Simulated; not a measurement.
**N on Cu(111): change of the work function**

Wanted: Δφ(θ) for N/Cu(111), starting from the fcc site.

Program: an electronic-structure code. Level of theory: plane-wave DFT, PBE, built-in PAW. Results are calculated unless marked as measured.

## Step 1: The structure

The cell holds 4 atoms: 4 Cu. Its edges and angles: a = 2.553 Å, b = 2.553 Å, c = 24.253 Å, α = 90.0°, β = 90.0°, γ = 60.0°. Vacuum lies along c.

## Step 2: The clean slab

The bare slab comes first, as the zero from which every change is counted. The two lowest layers are held at bulk places and the upper ones relax. The dipole correction removes the false field that a one-sided slab makes across the periodic vacuum, so each face gets a flat vacuum level of its own.

File input.yaml:

```yaml
crystal:
  lattice:
    - [2.5526554801, 0.0, 0.0]
    - [1.27632774, 2.2106644929, 0.0]
    - [0.0, 0.0, 24.2527034153]
  atoms:
    - { symbol: Cu, position: [0.0, 0.0, 0.3710926508] }
    - { symbol: Cu, position: [0.3333333333, 0.3333333333, 0.4570308836] }
    - { symbol: Cu, position: [0.6666666667, 0.6666666667, 0.5429691164] }
    - { symbol: Cu, position: [0.0, 0.0, 0.6289073492] }
kpoints:
  mp_grid: { grid: [12, 12, 1] }
hamiltonian:
  xc: pbe
scf:
  occupations: { method: fermi_dirac, width: 0.1 }
  convergence: { dr2_threshold: 1.0e-08 }
efield:
  axis: 3
  dipole_correction: true
  ramp_position: 0.97
  ramp_width: 0.06
relax:
  f_tol: 0.02
  max_steps: 60
  constraints: [{ sites: [0, 1] }]
output:
  write_potential: true
  write_density: true
  volumetric_format: npy
```

Started as:

```console
dft run input.yaml --threads 4 --pin off --max-ram 6144MiB --backend cpu --events-out ev --progress --plain --runs-dir out
```

Numbers of over 12 decimals in the logs are rounded to 6 here.

The log of the run:

```text
Engine: dft, x86_64-unknown-linux-gnu
Pseudopotentials: kind: paw
Pseudopotential: Cu, paw, valence charge 19, recommended cutoff 420 eV (normal), Cu.paw
Functional definition: PBE
  parameter kappa = 0.804
  parameter beta = 0.066725
  exchange = pbe_x(kappa = kappa, mu = beta*pi^2/3)
  correlation = pbe_c(beta = beta)
Crystal: 4 atoms, lattice volume = 136.860 Å³
Basis set: ecut = 420 eV, 2739 PW (Γ), exchange–correlation on 36×36×360 points (8 copies of the dense FFT grid, shifted against one another)
Bands: 46, of which v1, the nominal top of the filled ones, is band 38 counted from 1 (37 counted from 0)
Symmetry: 6 space group operations
k-points: 19 of 144 (time reversal used)
Non-local potential: Cu, projectors of the file, l = 0: 3, l = 1: 2, l = 2: 3, l = 3: 1
PAW form: soft (Blöchl's): semilocal exchange-correlation on the pseudo side does not see the compensation charge
PAW one-centre angular grid: Cu, 590 points (default); XC on 64 Gauss nodes
Initial density: superposition of atomic densities (neutral atoms: chi_scale 0, normalization atom), corrected by the library's trained network
Initial wavefunctions: pseudopotential atomic-orbital guess
Functional: x = pbe(κ = 0.804, μ = 0.219515), c = pbe(β = 0.066725)
SCF iter   1: F=—  HF=-26499.782585 eV  |F-HF|=—  |Δ(HF+E_count)|=         —  Δρ=1.47e-3  dr2=6.66e-3  ethr=1.77e-3  p=0.000 e·Å  D=4.81e-13 V/Å  ΔV_dip=-0.00 eV  dr2_dipole=2.84e-8  V_vac-E_F(+/−)=4.73/4.73 eV  ⟨swp⟩=8.5  Hψ=3842  notcnv=0  defer=14
efield: sawtooth ramp at fractional position 0.9700 (set: `efield.ramp_position`, or a place that a band, a saddle search or an elastic batch's reference lends), width 0.0600; the density the first Hamiltonian is built on has a dipole p = 0.000 e·Å; the dipole correction subtracts the counter field D = 4.81e-13 V/Å, which shifts the + side's vacuum level by -0.00 eV against the − side's; the planar-averaged density in the ramp window peaks in size at 4.1e-5 e/Å³
preconditioner: auto → LDOS  [insulator: Δε(μ)=0.354 eV  Ē_g=8.430 eV  σ=0.100 eV  W_gap=0.62  n_scr=18 (ndim 8)  ℏωp=21.1 eV  f_vac=0.614  D(μ)=1.13/eV (n_scr^D=8)  ε∞_Penn≈7.2  β→1.0]
SCF iter   2: F=—  HF=-26499.789734 eV  |F-HF|=—  |Δ(HF+E_count)|=   7.15e-3  Δρ=2.64e-3  dr2=1.12e-2  ethr=8.77e-6  p=0.000 e·Å  D=7.48e-6 V/Å  ΔV_dip=-0.00 eV  dr2_dipole=6.76e-8  V_vac-E_F(+/−)=4.82/4.82 eV  ⟨swp⟩=2.9  Hψ=2151  notcnv=0  defer=27
SCF iter   3: F=—  HF=-26499.788174 eV  |F-HF|=—  |Δ(HF+E_count)|=   1.56e-3  Δρ=2.15e-3  dr2=3.58e-3  ethr=8.77e-6  p=-0.000 e·Å  D=-6.60e-6 V/Å  ΔV_dip=0.00 eV  dr2_dipole=3.90e-9  V_vac-E_F(+/−)=4.78/4.78 eV  ⟨swp⟩=2.0  Hψ=1532  notcnv=0  defer=27
SCF iter   4: F=—  HF=-26499.787355 eV  |F-HF|=—  |Δ(HF+E_count)|=   8.19e-4  Δρ=2.43e-4  dr2=1.31e-4  ethr=4.72e-6  p=-0.000 e·Å  D=-1.35e-6 V/Å  ΔV_dip=0.00 eV  dr2_dipole=1.40e-9  V_vac-E_F(+/−)=4.77/4.77 eV  ⟨swp⟩=2.0  Hψ=1282  notcnv=0  defer=27
SCF iter   5: F=—  HF=-26499.787342 eV  |F-HF|=—  |Δ(HF+E_count)|=   1.23e-5  Δρ=1.75e-4  dr2=3.18e-5  ethr=1.73e-7  p=-0.000 e·Å  D=-7.98e-8 V/Å  ΔV_dip=0.00 eV  dr2_dipole=6.24e-13  V_vac-E_F(+/−)=4.78/4.78 eV  ⟨swp⟩=2.1  Hψ=1339  notcnv=0  defer=27
SCF iter   6: F=—  HF=-26499.787334 eV  |F-HF|=—  |Δ(HF+E_count)|=   7.85e-6  Δρ=1.60e-4  dr2=2.49e-5  ethr=4.18e-8  p=0.000 e·Å  D=1.17e-7 V/Å  ΔV_dip=-0.00 eV  dr2_dipole=5.21e-12  V_vac-E_F(+/−)=4.78/4.78 eV  ⟨swp⟩=2.3  Hψ=1426  notcnv=0  defer=27
SCF iter   7: F=—  HF=-26499.787328 eV  |F-HF|=—  |Δ(HF+E_count)|=   6.63e-6  Δρ=5.82e-5  dr2=3.29e-6  ethr=3.27e-8  p=0.000 e·Å  D=6.68e-8 V/Å  ΔV_dip=-0.00 eV  dr2_dipole=5.89e-12  V_vac-E_F(+/−)=4.78/4.78 eV  ⟨swp⟩=2.3  Hψ=1131  notcnv=0  defer=27
SCF iter   8: F=—  HF=-26499.787328 eV  |F-HF|=—  |Δ(HF+E_count)|=   5.98e-7  Δρ=1.25e-5  dr2=1.97e-7  ethr=4.33e-9  p=0.000 e·Å  D=6.35e-9 V/Å  ΔV_dip=-0.00 eV  dr2_dipole=1.12e-13  V_vac-E_F(+/−)=4.78/4.78 eV  ⟨swp⟩=2.1  Hψ=1207  notcnv=0  defer=27
SCF iter   9: F=-26499.787329 eV  HF=-26499.787329 eV  |F-HF|=4.13e-9  |Δ(HF+E_count)|=   1.91e-7  Δρ=2.16e-6  dr2=4.93e-9  ethr=1.32e-11  p=0.000 e·Å  D=6.95e-8 V/Å  ΔV_dip=-0.00 eV  dr2_dipole=6.05e-14  V_vac-E_F(+/−)=4.79/4.79 eV  ⟨swp⟩=8.3  Hψ=6816  notcnv=0
SCF 1 converged in 9 iterations: F = -26499.787329 eV  dr2 = 4.93e-9
  greatest PAW one-centre occupation: 1.000 electrons in one spin orbital (limit 2), on the Cu atom at site 3 (counted from 0), in its partial waves of l = 0
relax step   1: F+E_penalty+E_count = -26499.78732861 eV  Δ(F+E_penalty+E_count) = +0.000e0 eV  max|allowed force component| = 1.263e-2 eV/Å  Δτ_max = 0.0000 Å  (9 SCF iters, accepted)
NSCF: frozen V_eff on 19 k-points
the band table was solved once a step of the walk had ended and its energy, with any forces and stress, was formed, with the checks that follow a solve (4565 applications of the Hamiltonian). They found nothing against the state; the energy, forces and stress were not computed again (output.eigenvalues in the input reference)
WARN: The input density's exchange-correlation potential varies sharply where the density is thin. Do not read a vacuum level from v_tot or v_xc, or from such a field of the output density. On a cell that repeats whose density bears no net charge and no dipole along the vacuum's axis use v_es (v_loc + v_h of the components); under efield.dipole_correction with no amplitude use v_es + v_field, which holds any external [...]
SCF converged after 9 iterations
Free energy (F): -26499.787329 eV
Harris-Foulkes:  -26499.787329 eV  (|F-HF|=4.13e-9)
Internal energy: -26499.748950 eV  (E = F + TS)
E sigma→0 (E₀):  -26499.768139 eV
Entropy (-TS):   -0.038378 eV (-9.595 meV/atom)
Fermi energy:    2.702448 eV
Dipole field:    D = 0.000000 V/Å  (p = 0.000000 e·Å, saw-weighted, corrected)
Work function:   Φ+ = 4.7858 eV   Φ− = 4.7858 eV
Levels:          The Fermi level and band energies are counted from a zero that moves with the ramp; work functions are not
--- Per-component energies (eV) ---
  E_band       = -2495.104538
  E_kinetic    = 1198.592193
  E_local      = -181627.940899  (includes V_loc(G=0)·N_el)
  E_nonlocal   = 1563.718200
  E_hartree    = 89322.477773
  E_xc         = -355.976170
  E_vxc        = -459.154342  (∫ρ·V_xc dr)
  E_paw        = -6655.772118  (= ΣΔE_a)
  E_vpaw       = -1815.295460  (= ΣTr[D̂ρ^β])
  E_aug_tail   = 0.001085  (compensation charges beyond the density's cutoff)
  E_efield     = 0.000000  (sawtooth field / dipole correction)
  E_vefield    = 0.000000  (∫n·V_field dr)
  E_ewald      = 70055.150985
  E_smearing   = -0.038378  (= −TS)
  E_closure    = 0.000000  (closes the sum)
  Σ components = -26499.787329   (vs F -26499.787329, Δ=0.00e0)
--- Forces (eV/Å), atoms counted from 1 ---
  atom   1  Cu     0.00000000     0.00000000     0.01262852
  atom   2  Cu     0.00000000     0.00000000     0.00864278
  atom   3  Cu     0.00000000     0.00000000    -0.00864305
  atom   4  Cu    -0.00000000     0.00000000    -0.01263058
  max |Σ_I F_I| component: 2.33e-6 eV/Å
--- Band table (eV; the first three rows and the last of 19) ---
  k-point 0: bands = [... 34 lower, 0.7015, 0.9883, 0.9883, 1.1278, 1.1278, 1.4792, 2.4508, 6.9317, ... 4 higher]
  k-point 1: bands = [... 34 lower, 0.7069, 0.7722, 0.9591, 0.9858, 1.1309, 1.9111, 3.0010, 7.1104, ... 4 higher]
  k-point 2: bands = [... 34 lower, 0.6428, 0.7099, 0.9780, 1.1384, 1.2113, 2.6414, 4.1277, 7.6456, ... 4 higher]
  k-point 18: bands = [... 34 lower, 1.0442, 1.0505, 6.1270, 6.3749, 6.3749, 7.1516, 7.1516, 7.9011, ... 4 higher]
--- Relaxed structure (1 steps of the walk, 1 accepted, 0 SCFs on fresh bases) ---
  F+E_penalty+E_count = -26499.78732861 eV   max|allowed force component| = 1.263e-2 eV/Å
  atoms:
    - { symbol: Cu, position: [0.0, 0.0, 0.3710926508] }
    - { symbol: Cu, position: [0.333333, 0.333333, 0.4570308836] }
    - { symbol: Cu, position: [0.666667, 0.666667, 0.5429691164] }
    - { symbol: Cu, position: [0.0, 0.0, 0.6289073492] }
```

Elapsed: 2.4 s, on 4 threads of AMD EPYC 9R45, shared host; peak memory 0.54 GiB.

No atom moved by 0.005 Å in the relaxation.

This step gave:

```yaml
energy_at_zero_smearing: -26499.7681 eV
work_function_upper_face: 4.786 eV
dipole_along_the_normal: 3.55e-7 e·Å
```

Running mean over 2.084 Å of the planar mean; the ramp of the sawtooth is left out. The electron's electrostatic potential energy less the Fermi level by z:

```
z (Å)  electron's electrostatic potential energy less the Fermi level (eV)
  3.0                                                                 4.79
  3.5                                                                 4.79
  4.0                                                                 4.79
  4.5                                                                 4.78
  5.0                                                                 4.78
  5.5                                                                 4.77
  6.0                                                                 4.73
  6.5                                                                 4.60
  7.0                                                                 4.11
  7.5                                                                 2.00
  8.0                                                                -2.75
  8.5                                                                -7.12
  9.0                                                                -8.54
  9.5                                                                -8.74
 10.0                                                                -8.78
 10.5                                                                -8.81
 11.0                                                                -8.83
 11.5                                                                -8.82
 12.0                                                                -8.81
 12.5                                                                -8.81
 13.0                                                                -8.82
 13.5                                                                -8.82
 14.0                                                                -8.79
 14.5                                                                -8.76
 15.0                                                                -8.69
 15.5                                                                -8.16
 16.0                                                                -5.25
 16.5                                                               -0.203
 17.0                                                                 3.41
 17.5                                                                 4.43
 18.0                                                                 4.68
 18.5                                                                 4.76
 19.0                                                                 4.78
 19.5                                                                 4.78
 20.0                                                                 4.79
 20.5                                                                 4.79
 21.0                                                                 4.79
```

The work function of the upper face is 4.79 eV.

(Part 1 of 3 ends here.)

[Logs are printed without paths, hosts, clocks, repeated set-up lines and the standing remarks that a program may print on its own settings, such as how far it seeks lower states.]

[Hosts, paths, dates, database ids (printed as entryN), source tags and the programs' standing remarks are cut or masked in the printed files.]

[Maps of the electrostatic potential energy from the program leave out the sawtooth potential of an applied field or a dipole correction, so their vacuum need not be flat; planar profiles and work functions include it.]
